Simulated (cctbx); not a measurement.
**TmAl3B4S12: as given, inverted or twinned?**

Space group R32 (no. 155), a = 11.5640 Å, b = 11.5640 Å, c = 8.7930 Å, α = 90.00°, β = 90.00°, γ = 120.00°.

```csv
atom,mult.,x,y,z,Ueq (Å²)
Tm1,3,0,0,0,0.0116
S1,9,0.4053,0.4053,1/2,0.0238
S2,18,0.1516,0.4539,0.4679,0.0207
S3,9,0.1498,0.1498,1/2,0.0215
Al1,9,0.1169,0.7836,1/3,0.0209
B1,9,0.5567,0.5567,1/2,0.0284
B2,3,0,0,1/2,0.0243
```

This is a model crystal, built by substitution and not relaxed, with assumed displacement parameters.

Data sets are simulated with cctbx and refined with Bijvoet mates kept apart; Flack x is then fitted as the share of an inverted twin with the atoms fixed, Hooft y from the Bijvoet differences. The group has rotations alone, so the crystal has a hand.

Untwinned crystal. What Flack and Hooft values should come out?

| λ (Å) | extinction (unmodelled) | d min (Å) | top counts | error (%) | model | R1 | Flack x | s.u. | Hooft y | s.u. | pairs |
| --- | --- | --- | --- | --- | --- | --- | --- | --- | --- | --- | --- |
| 0.71073 | 0 | 0.77 | 20000 | 1.5 | as given | 0.0052 | -0.001 | 0.003 | 0.003 | 0.004 | 228 |
| 0.71073 | 0 | 0.77 | 20000 | 1.5 | inverted | 0.0618 | 1.005 | 0.011 | 1.044 | 0.004 | 228 |
| 1.54184 | 0 | 0.83 | 20000 | 6 | as given | 0.0106 | 0.008 | 0.01 | 0.003 | 0.014 | 180 |

With Mo Kα, x is within 3 s.u. of 0, so the hand is right. With Cu Kα, x is within 3 s.u. of 0, so the hand is right. Inverting the model turns x into about 1 − x.

A further crystal gives:

| λ (Å) | extinction (unmodelled) | d min (Å) | top counts | error (%) | model | R1 | Flack x | s.u. | Hooft y | s.u. | pairs |
| --- | --- | --- | --- | --- | --- | --- | --- | --- | --- | --- | --- |
| 0.6889 | 0 | 0.84 | 20000 | 2 | as given | 0.0281 | 0.504 | 0.007 | 0.498 | 0.005 | 172 |

**Question.** What is it?

It was simulated as an inversion twin with a fraction 0.5 of the inverted domain. Flack x is over 3 s.u. from both 0 and 1 and reads that fraction.

Measured cost of this study's runs, whether or not they are used above (cctbx, TmAl3B4S12), all on 1 thread of Arm Neoverse V2, shared host:

| run | runs | wall time |
| --- | --- | --- |
| simulated reflections | 3 | 0.28 to 0.3 s each |
| refinement | 3 | 0.51 to 0.53 s each |
| refinement (altered settings) | 1 | 0.65 s |

[Logs are printed without paths, hosts, clocks, repeated set-up lines and the standing remarks that a program may print on its own settings, such as how far it seeks lower states.]
